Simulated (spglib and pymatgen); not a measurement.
Space group Pnma (No. 62); a = 10.818 Å, b = 6.647 Å, c = 9.737 Å, α = β = γ = 90.00°

```json
[
 {"atom": "H", "site": "8d", "symmetry": "1", "x": "0.1740", "y": "0.6233", "z": "0.4672"},
 {"atom": "H", "site": "4c", "symmetry": ".m.", "x": "0.2767", "y": "0.2500", "z": "0.1072"},
 {"atom": "H", "site": "4c", "symmetry": ".m.", "x": "0.4276", "y": "0.2500", "z": "0.0649"},
 {"atom": "I", "site": "4c", "symmetry": ".m.", "x": "0.1219", "y": "0.7500", "z": "0.0528"},
 {"atom": "I", "site": "4c", "symmetry": ".m.", "x": "0.0801", "y": "0.2500", "z": "0.7631"},
 {"atom": "I", "site": "4c", "symmetry": ".m.", "x": "0.1581", "y": "0.2500", "z": "0.3457"},
 {"atom": "N", "site": "4c", "symmetry": ".m.", "x": "0.3386", "y": "0.2500", "z": "0.0265"}
]
```

Q: What layers does a cut along (010) meet, and what is the surface unit cell?

A: Surface mesh 9.737 Å × 10.818 Å, angle 90.0°, area 105.34 Å². The stacking repeats (up to a lateral shift) every 6.647 Å. Layers (atoms within 0.1 Å grouped), per mesh:

| layer | height (Å) | atoms | gap to next (Å) |
|---|---|---|---|
| 1 | 0.00 | H2 | 0.84 |
| 2 | 0.84 | H4 I6 N2 | 0.84 |
| 3 | 1.68 | H2 | 1.64 |
| 4 | 3.32 | H2 | 0.84 |
| 5 | 4.17 | H4 I6 N2 | 0.84 |
| 6 | 5.01 | H2 | 1.64 |

Coordinates from mp-28281 of the Materials Project (computed, not measured). Analysis: spglib and pymatgen, 0.01 Å.
